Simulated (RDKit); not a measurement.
Input for RDKit: UFF on PH3 (SMILES P).

```python
from rdkit import Chem
from rdkit.Chem import AllChem, rdDetermineBonds

blocks = [
'''4

P    -0.34391695   -0.01234497   -0.17922877
H     0.09115328   -1.31062611    0.18881513
H    -0.02942802   -0.19998314   -1.55006455
H     0.90720725    0.58561092    0.11644381
''',
]
mol = None
for b in blocks:
    f = Chem.MolFromXYZBlock(b)
    rdDetermineBonds.DetermineBonds(f, charge=0)
    mol = f if mol is None else Chem.CombineMols(mol, f)
Chem.SanitizeMol(mol)
print(Chem.MolToSmiles(Chem.RemoveHs(mol)))
ff = AllChem.UFFGetMoleculeForceField(mol, vdwThresh=100.0, ignoreInterfragInteractions=False)
e = ff.CalcEnergy()
print(f'UFF energy {e:.6f} kcal/mol')
```

Program output:

```
P
UFF energy 0.794259 kcal/mol
```

The run finished.

Cost: around 0.010 core-seconds (rough).
